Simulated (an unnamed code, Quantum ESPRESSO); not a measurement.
# Sc2NOF MXene, 1 layer in an electric field, part 2 of 7

How does Sc2NOF MXene, 1 layer respond to a gate-like field without added charge?

Quantum ESPRESSO 7.5; plane-wave DFT, PBE, GBRV ultrasoft pseudopotentials; geometry and cross-check by the unnamed code with PAW datasets.

So far: Set-up; Geometry from the unnamed code.

### Step 3. Ground state: no field

The zero-field run is the reference. tefield and dipfield are on already, so that all runs share k-points and boundary.

Level of this step: plane-wave DFT, PBE, GBRV ultrasoft pseudopotentials (Quantum ESPRESSO 7.5).

File f0.in:

```
&control
  prefix = 'f0'
  outdir = './out'
  pseudo_dir = './pseudo'
  calculation = 'scf'
  tprnfor = .true.
  tefield = .true.
  dipfield = .true.
/
&system
  ibrav = 0
  nat = 5
  ntyp = 4
  ecutwfc = 40
  ecutrho = 200
  occupations = 'smearing'
  smearing = 'fd'
  degauss = 0.004
  edir = 3
  emaxpos = 0.97
  eopreg = 0.04
  eamp = 0.0
/
&electrons
  conv_thr = 1e-09
  mixing_beta = 0.4
  electron_maxstep = 120
  mixing_mode = 'plain'
/
ATOMIC_SPECIES
  F   18.9984  f_pbe_v1.4.uspp.F.UPF
  Sc  44.9559  sc_pbe_v1.uspp.F.UPF
  N   14.0070  n_pbe_v1.2.uspp.F.UPF
  O   15.9990  o_pbe_v1.2.uspp.F.UPF
CELL_PARAMETERS angstrom
  3.23878859254119 0.00000000000000 0.00000000000000
  -1.61939429627059 2.80487319862792 0.00000000000000
  0.00000000000000 0.00000000000000 21.75096423340000
ATOMIC_POSITIONS crystal
  F   0.333333333333 0.666666666667 0.389296549012
  Sc  0.666666666667 0.333333333333 0.443649845820
  N   -0.000000000000 -0.000000000000 0.491598933042
  Sc  0.333333333333 0.666666666667 0.565122896388
  O   0.666666666667 0.333333333333 0.598558191438
K_POINTS automatic
  12 12 1 0 0 0
```

Command:

```sh
$ OMP_NUM_THREADS=1 mpirun -n 4 pw.x -nk 4 -in f0.in > f0.out
```

What it wrote:

```text
Program PWSCF v.7.5 starts
[citation notice left out]

     Parallel version (MPI & OpenMP), running on       4 processor cores
     Number of MPI processes:                 4
     Threads/MPI process:                     1

     MPI processes distributed on     1 nodes
[...]
Current dimensions of program PWSCF are:
     Max number of different atomic species (ntypx) = 10
     Max number of k-points (npk) =  40000
     Max angular momentum in pseudopotentials (lmaxx) =  4
     Presently no symmetry can be used with electric field

     K-points division:     npool     =       4
     Subspace diagonalization in iterative solution of the eigenvalue problem:
     a serial algorithm will be used

     G-vector sticks info
     --------------------
     sticks:   dense  smooth     PW     G-vecs:    dense   smooth      PW
     Sum         511     421    139                63707    45729    8959

     Using Slab Decomposition

     bravais-lattice index     =            0
     lattice parameter (alat)  =       6.1204  a.u.
     unit-cell volume          =    1333.4322 (a.u.)^3
     number of atoms/cell      =            5
     number of atomic types    =            4
     number of electrons       =        40.00
     number of Kohn-Sham states=           24
     kinetic-energy cutoff     =      40.0000  Ry
     charge density cutoff     =     200.0000  Ry
     scf convergence threshold =      1.0E-09
     mixing beta               =       0.4000
     number of iterations used =            8  plain     mixing
     Exchange-correlation= SLA  PW   PBE  PBE
                           (   1   4   3   4   0   0   0)

     celldm(1)=   6.120423  celldm(2)=   0.000000  celldm(3)=   0.000000
     celldm(4)=   0.000000  celldm(5)=   0.000000  celldm(6)=   0.000000

     crystal axes: (cart. coord. in units of alat)
               a(1) = (   1.000000   0.000000   0.000000 )
               a(2) = (  -0.500000   0.866025   0.000000 )
               a(3) = (   0.000000   0.000000   6.715772 )

     reciprocal axes: (cart. coord. in units 2 pi/alat)
               b(1) = (  1.000000  0.577350 -0.000000 )
               b(2) = (  0.000000  1.154701  0.000000 )
               b(3) = (  0.000000 -0.000000  0.148903 )

     PseudoPot. # 1 for F  read from file:
     ./pseudo/f_pbe_v1.4.uspp.F.UPF
     Pseudo is Ultrasoft, Zval =  7.0
     Generated by new atomic code, or converted to UPF format
     Using radial grid of  799 points,  4 beta functions with:
                l(1) =   0
                l(2) =   0
                l(3) =   1
                l(4) =   1
     Q(r) pseudized with  8 coefficients,  rinner =    0.950   0.950   0.950

     PseudoPot. # 2 for Sc read from file:
     ./pseudo/sc_pbe_v1.uspp.F.UPF
     Pseudo is Ultrasoft + core correction, Zval = 11.0
     Generated by new atomic code, or converted to UPF format
     Using radial grid of  849 points,  6 beta functions with:
                l(1) =   0
                l(2) =   0
                l(3) =   1
                l(4) =   1
                l(5) =   2
                l(6) =   2
     Q(r) pseudized with  6 coefficients,  rinner =    1.200   1.200   1.200
                                                       1.200   1.200

     PseudoPot. # 3 for N  read from file:
     ./pseudo/n_pbe_v1.2.uspp.F.UPF
     Pseudo is Ultrasoft + core correction, Zval =  5.0
     Generated by new atomic code, or converted to UPF format
     Using radial grid of  729 points,  4 beta functions with:
                l(1) =   0
                l(2) =   0
                l(3) =   1
                l(4) =   1
     Q(r) pseudized with  8 coefficients,  rinner =    0.900   0.900   0.900

     PseudoPot. # 4 for O  read from file:
     ./pseudo/o_pbe_v1.2.uspp.F.UPF
     Pseudo is Ultrasoft + core correction, Zval =  6.0
     Generated by new atomic code, or converted to UPF format
     Using radial grid of  737 points,  5 beta functions with:
                l(1) =   0
                l(2) =   0
                l(3) =   1
                l(4) =   1
                l(5) =   2
     Q(r) pseudized with  8 coefficients,  rinner =    0.900   0.900   0.900
                                                       0.900   0.900

     atomic species   valence    mass     pseudopotential
     F                 7.00    18.99840     F ( 1.00)
     Sc               11.00    44.95590     Sc( 1.00)
     N                 5.00    14.00700     N ( 1.00)
     O                 6.00    15.99900     O ( 1.00)

     No symmetry found

   Cartesian axes

     site n.     atom                  positions (alat units)
         1        F      tau(   1) = (  -0.0000000   0.5773503   2.6144267  )
         2        Sc     tau(   2) = (   0.5000000   0.2886751   2.9794510  )
         3        N      tau(   3) = (   0.0000000   0.0000000   3.3014661  )
         4        Sc     tau(   4) = (  -0.0000000   0.5773503   3.7952363  )
         5        O      tau(   5) = (   0.5000000   0.2886751   4.0197801  )

     number of k points=    74  Fermi-Dirac smearing, width (Ry)=  0.0040
                       cart. coord. in units 2pi/alat
        k(    1) = (   0.0000000   0.0000000   0.0000000), wk =   0.0138889
        k(    2) = (   0.0000000   0.0962250   0.0000000), wk =   0.0277778
        k(    3) = (   0.0000000   0.1924501   0.0000000), wk =   0.0277778
        k(    4) = (   0.0000000   0.2886751   0.0000000), wk =   0.0277778
        k(    5) = (   0.0000000   0.3849002   0.0000000), wk =   0.0277778
        k(    6) = (   0.0000000   0.4811252   0.0000000), wk =   0.0277778
        k(    7) = (   0.0000000  -0.5773503   0.0000000), wk =   0.0138889
        k(    8) = (   0.0833333   0.0481125   0.0000000), wk =   0.0277778
        k(    9) = (   0.0833333   0.1443376   0.0000000), wk =   0.0277778
        k(   10) = (   0.0833333   0.2405626   0.0000000), wk =   0.0277778
[...]
k(   74) = (  -0.5000000  -0.8660254   0.0000000), wk =   0.0138889

     Dense  grid:    63707 G-vectors     FFT dimensions: (  27,  27, 192)

     Smooth grid:    45729 G-vectors     FFT dimensions: (  25,  25, 180)

     Check: negative core charge=   -0.000002

     Initial potential from superposition of free atoms

     starting charge      39.9952, renormalised to      40.0000

     negative rho (up, down):  9.524E-04 0.000E+00

     Adding external electric field

     Computed dipole along edir(3) :
[...]
Dipole               -0.1173 Ry au,         -0.2981 Debye
[...]
total energy              =    -290.45975116 Ry
     estimated scf accuracy    <       0.01571690 Ry

     iteration #  6     ecut=    40.00 Ry     beta= 0.40
[...]
negative rho (up, down):  1.178E-03 0.000E+00

[...]
Dipole               -0.0753 Ry au,         -0.1913 Debye
[...]
total energy              =    -290.46073299 Ry
     estimated scf accuracy    <       0.00281154 Ry

     iteration #  7     ecut=    40.00 Ry     beta= 0.40
[...]
negative rho (up, down):  1.201E-03 0.000E+00

[...]
Dipole               -0.0842 Ry au,         -0.2139 Debye
[...]
total energy              =    -290.46105904 Ry
     estimated scf accuracy    <       0.00088188 Ry

     iteration #  8     ecut=    40.00 Ry     beta= 0.40
[...]
negative rho (up, down):  1.207E-03 0.000E+00

[...]
Dipole               -0.0835 Ry au,         -0.2121 Debye
[...]
total energy              =    -290.46126979 Ry
     estimated scf accuracy    <       0.00016117 Ry

     iteration #  9     ecut=    40.00 Ry     beta= 0.40
[...]
negative rho (up, down):  1.211E-03 0.000E+00

[...]
Dipole               -0.0830 Ry au,         -0.2109 Debye
[...]
total energy              =    -290.46127174 Ry
     estimated scf accuracy    <       0.00003189 Ry

     iteration # 10     ecut=    40.00 Ry     beta= 0.40
[...]
negative rho (up, down):  1.211E-03 0.000E+00

[...]
Dipole               -0.0825 Ry au,         -0.2097 Debye
[...]
total energy              =    -290.46128119 Ry
     estimated scf accuracy    <       0.00001006 Ry

     iteration # 11     ecut=    40.00 Ry     beta= 0.40
[...]
negative rho (up, down):  1.211E-03 0.000E+00

[...]
Dipole               -0.0823 Ry au,         -0.2091 Debye
[...]
total energy              =    -290.46128309 Ry
     estimated scf accuracy    <       0.00000012 Ry

     iteration # 12     ecut=    40.00 Ry     beta= 0.40
[...]
negative rho (up, down):  1.212E-03 0.000E+00

[...]
Dipole               -0.0826 Ry au,         -0.2100 Debye
[...]
total energy              =    -290.46128289 Ry
     estimated scf accuracy    <       0.00000085 Ry

     iteration # 13     ecut=    40.00 Ry     beta= 0.40
[...]
negative rho (up, down):  1.212E-03 0.000E+00

[...]
Dipole               -0.0826 Ry au,         -0.2099 Debye
[...]
total energy              =    -290.46128312 Ry
     estimated scf accuracy    <       0.00000035 Ry

     iteration # 14     ecut=    40.00 Ry     beta= 0.40
[...]
negative rho (up, down):  1.212E-03 0.000E+00

[...]
Dipole               -0.0826 Ry au,         -0.2099 Debye
[...]
total energy              =    -290.46128316 Ry
     estimated scf accuracy    <          2.7E-09 Ry

     iteration # 15     ecut=    40.00 Ry     beta= 0.40
[...]
negative rho (up, down):  1.212E-03 0.000E+00

[...]
Dipole               -0.0825 Ry au,         -0.2098 Debye
[...]
End of self-consistent calculation

          k = 0.0000 0.0000 0.0000 (  5711 PWs)   bands (ev):

   -49.9709 -49.2369 -28.8723 -28.4063 -28.4063 -27.9761 -27.6939 -27.6939
   -24.8602 -18.0978 -13.9271  -6.8108  -6.5241  -6.5241  -4.5944  -4.4341
    -4.4341  -2.7863  -2.3693  -2.3693   1.8541   1.8541   2.2114   3.1448

          k = 0.0000 0.0962 0.0000 (  5677 PWs)   bands (ev):

   -49.9672 -49.2330 -28.8601 -28.4499 -28.4128 -27.9712 -27.7331 -27.7010
   -24.8462 -18.0543 -13.9027  -6.8076  -6.5528  -6.5200  -4.6144  -4.4231
    -4.3822  -2.8169  -2.4439  -2.4117   1.7492   1.9262   2.3155   2.9322

          k = 0.0000 0.1925 0.0000 (  5679 PWs)   bands (ev):

   -49.9573 -49.2223 -28.8291 -28.5611 -28.4305 -27.9696 -27.8283 -27.7203
   -24.8123 -17.9417 -13.8303  -6.8165  -6.6106  -6.5124  -4.7046  -4.3493
    -4.2401  -3.0796  -2.5148  -2.4354   1.5835   2.1256   2.2991   2.9046

          k = 0.0000 0.2887 0.0000 (  5685 PWs)   bands (ev):

   -49.9436 -49.2076 -28.8109 -28.6788 -28.4545 -28.0371 -27.8855 -27.7465
   -24.7749 -17.8029 -13.7164  -6.9001  -6.6241  -6.5101  -4.8437  -4.2591
    -4.0478  -3.3186  -2.6276  -2.4606   1.4330   2.2602   2.4186   3.0574

          k = 0.0000 0.3849 0.0000 (  5691 PWs)   bands (ev):

   -49.9299 -49.1929 -28.8927 -28.6881 -28.4784 -28.1615 -27.8807 -27.7726
   -24.7468 -17.6818 -13.5821  -7.0619  -6.5897  -6.5166  -4.9838  -4.1828
    -3.8635  -3.3701  -2.7071  -2.5995   1.3253   2.4606   2.7584   3.1607

          k = 0.0000 0.4811 0.0000 (  5710 PWs)   bands (ev):

   -49.9198 -49.1821 -28.9835 -28.6605 -28.4958 -28.2553 -27.8702 -27.7916
   -24.7315 -17.6042 -13.4687  -7.2325  -6.5369  -6.5265  -5.0737  -4.1164
    -3.7402  -3.3339  -2.7577  -2.7398   1.2864   2.7562   3.0540   3.2221

[...]
the Fermi energy is    -0.4542 ev

!    total energy              =    -290.46128316 Ry
     estimated scf accuracy    <          3.5E-10 Ry
     smearing contrib. (-TS)   =      -0.00000000 Ry
     internal energy E=F+TS    =    -290.46128316 Ry

     The total energy is F=E-TS. E is the sum of the following terms:
     one-electron contribution =   -2359.31103612 Ry
     hartree contribution      =    1183.05746569 Ry
     xc contribution           =     -49.00640224 Ry
     ewald contribution        =     934.79862533 Ry
     electric field correction =       0.00006418 Ry

     convergence has been achieved in  15 iterations

     negative rho (up, down):  1.212E-03 0.000E+00

     Forces acting on atoms (cartesian axes, Ry/au):

     atom    1 type  1   force =    -0.00000001    0.00000005    0.00054938
     atom    2 type  2   force =     0.00000005   -0.00000015   -0.00055589
     atom    3 type  3   force =     0.00000002    0.00000002   -0.00011179
     atom    4 type  2   force =    -0.00000012    0.00000010   -0.00085300
     atom    5 type  4   force =     0.00000005   -0.00000003    0.00097130

     Total force =     0.001515     Total SCF correction =     0.000103

[...]
=------------------------------------------------------------------------------=
   JOB DONE.
=------------------------------------------------------------------------------=
[key lines of the parts left out:]
Dipole field         -0.0008 Ry au,
```

Numbers from this step:

```
free energy                          : -3951.9271 eV
Fermi energy                         : -0.4542 eV
dipole along the normal              : -0.04368 e·Å
valence top, on the run's zero       : -2.369 eV
conduction bottom, on the run's zero : 1.283 eV
gap by band count                    : 3.652 eV
```

The run needed 15 iterations to bring the estimated error under 1e-09 Ry; the largest force on any atom, held or free, is 0.02 eV/Å.

### Step 4. Potential by pp.x

The vacuum level is read from the electrostatic potential (plot_num = 11), averaged over planes.

File f0.pot.in:

```
&inputpp
  prefix = 'f0'
  outdir = './out'
  filplot = 'f0.pot.dat'
  plot_num = 11
/
```

Command:

```sh
$ OMP_NUM_THREADS=1 mpirun -n 4 pp.x -in f0.pot.in > f0.pot.out
```

Read from the output:

| Quantity | Value |
| --- | --- |
| slope of the potential above | 3.57e-6 eV/Å |
| upper vacuum line continued to the top atoms, over the valence top | 7.511 eV |
| slope of the potential below | -1.41e-5 eV/Å |
| lower vacuum line continued to the bottom atoms, over the valence top | 6.641 eV |
| vacuum level at the upper face over the valence top of the mesh | 7.511 eV |
| vacuum level at the lower face over the valence top of the mesh | 6.641 eV |

The vacuum is flat to 0.1 meV/Å, so its level is well defined. Inside the slab the curve depends on the local part of the pseudopotentials; only the vacuum level has a meaning of its own.

(Continued in part 3 of 7.)

[Logs are printed without paths, hosts, clocks, repeated set-up lines and the standing remarks that a program may print on its own settings, such as how far it seeks lower states.]

[Hosts, paths, dates, database ids (printed as entryN), source tags and the programs' standing remarks are cut or masked in the printed files.]

[Maps of the electrostatic potential energy from the unnamed code leave out the sawtooth potential of an applied field or a dipole correction, so their vacuum need not be flat; planar profiles and work functions include it.]
